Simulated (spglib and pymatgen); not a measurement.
## KNiSbO$_{4}$ in Cm

Space group Cm (No. 8); a = 12.6280 Å, b = 3.1485 Å, c = 5.2811 Å, α = γ = 90.00°, β = 95.21°

```tsv
atom	site	symmetry	x	y	z
K	2a	m	0.2524	0.0000	0.4183
Ni	2a	m	0.0031	0.5000	0.5023
Sb	2a	m	0.4991	0.5000	0.9972
O	2a	m	0.4194	0.5000	0.3009
O	2a	m	0.4139	0.0000	0.8233
O	2a	m	0.0866	0.5000	0.1765
O	2a	m	0.0811	0.0000	0.6998
```

Q: Decompose the zone-centre vibrations into irreducible representations and say which are IR or Raman active.

A: Point group m, 7 atoms in the primitive cell, 21 modes. Γ = 14A' + 7A''. Acoustic: 2A' + A''. IR active: 12A' + 6A''. Raman active: 12A' + 6A''. Silent: none. (Labels as in phonopy's character tables, standard setting.)

Coordinates from mp-1223391 of the Materials Project (computed, not measured). (spglib and pymatgen; tolerance 0.01 Å.)
